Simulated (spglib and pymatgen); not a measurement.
# LiFeF$_{3}$ in Cc

Space group Cc (No. 9); a = 9.1348 Å, b = 5.2360 Å, c = 5.5866 Å, α = 90.00°, β = 122.11°, γ = 90.00°

```csv
atom,site,symmetry,x,y,z
Li,4a,1,0.4497,0.2451,0.0987
Fe,4a,1,0.2407,0.2499,0.4726
F,4a,1,0.4903,0.0950,0.7674
F,4a,1,0.1808,0.1046,0.7560
F,4a,1,0.3405,0.4308,0.2700
```

How many optical modes are there at Γ, of which symmetry, and which show in IR and Raman spectra?

Point group m, 10 atoms in the primitive cell, 30 modes. Γ = 15A' + 15A''. Acoustic: 2A' + A''. IR active: 13A' + 14A''. Raman active: 13A' + 14A''. Silent: none. (Labels as in phonopy's character tables, standard setting.)

The structure is the DFT-relaxed one (GGA, GGA+U or r2SCAN) of Materials Project entry mp-761166. Analysis: spglib and pymatgen, 0.01 Å.
